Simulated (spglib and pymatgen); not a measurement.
## LiAlSiH₂O₅ in Pna2₁

Space group Pna2₁ (No. 33); a = 10.379 Å, b = 8.288 Å, c = 5.017 Å, α = β = γ = 90.00°

```csv
atom,site,symmetry,x,y,z
Li,4a,1,0.1797,0.3207,0.7590
Al,4a,1,0.3385,0.4240,0.2541
Si,4a,1,0.1445,0.1287,0.2535
H,4a,1,0.0634,0.6581,0.2435
H,4a,1,0.0058,0.5229,0.0588
O,4a,1,0.4918,0.3443,0.2028
O,4a,1,0.2218,0.2864,0.1361
O,4a,1,0.1945,0.9654,0.0945
O,4a,1,0.1803,0.1075,0.5723
O,4a,1,0.0063,0.4205,0.7317
```

Question: Generate every atomic position in the conventional cell.

Answer: 40 atoms, in fractional coordinates:

| atom | x | y | z |
|---|---|---|---|
| Li | 0.1797 | 0.3207 | 0.7590 |
| Li | 0.3203 | 0.8207 | 0.2590 |
| Li | 0.6797 | 0.1793 | 0.7590 |
| Li | 0.8203 | 0.6793 | 0.2590 |
| Al | 0.1615 | 0.9240 | 0.7541 |
| Al | 0.3385 | 0.4240 | 0.2541 |
| Al | 0.6615 | 0.5760 | 0.7541 |
| Al | 0.8385 | 0.0760 | 0.2541 |
| Si | 0.1445 | 0.1287 | 0.2535 |
| Si | 0.3555 | 0.6287 | 0.7535 |
| Si | 0.6445 | 0.3713 | 0.2535 |
| Si | 0.8555 | 0.8713 | 0.7535 |
| H | 0.0634 | 0.6581 | 0.2435 |
| H | 0.4366 | 0.1581 | 0.7435 |
| H | 0.5634 | 0.8419 | 0.2435 |
| H | 0.9366 | 0.3419 | 0.7435 |
| H | 0.0058 | 0.5229 | 0.0588 |
| H | 0.4942 | 0.0229 | 0.5588 |
| H | 0.5058 | 0.9771 | 0.0588 |
| H | 0.9942 | 0.4771 | 0.5588 |
| O | 0.0082 | 0.8443 | 0.7028 |
| O | 0.4918 | 0.3443 | 0.2028 |
| O | 0.5082 | 0.6557 | 0.7028 |
| O | 0.9918 | 0.1557 | 0.2028 |
| O | 0.2218 | 0.2864 | 0.1361 |
| O | 0.2782 | 0.7864 | 0.6361 |
| O | 0.7218 | 0.2136 | 0.1361 |
| O | 0.7782 | 0.7136 | 0.6361 |
| O | 0.1945 | 0.9654 | 0.0945 |
| O | 0.3055 | 0.4654 | 0.5945 |
| O | 0.6945 | 0.5346 | 0.0945 |
| O | 0.8055 | 0.0346 | 0.5945 |
| O | 0.1803 | 0.1075 | 0.5723 |
| O | 0.3197 | 0.6075 | 0.0723 |
| O | 0.6803 | 0.3925 | 0.5723 |
| O | 0.8197 | 0.8925 | 0.0723 |
| O | 0.0063 | 0.4205 | 0.7317 |
| O | 0.4937 | 0.9205 | 0.2317 |
| O | 0.5063 | 0.0795 | 0.7317 |
| O | 0.9937 | 0.5795 | 0.2317 |

Structure: Materials Project mp-697020, relaxed with DFT. (spglib and pymatgen; tolerance 0.01 Å.)
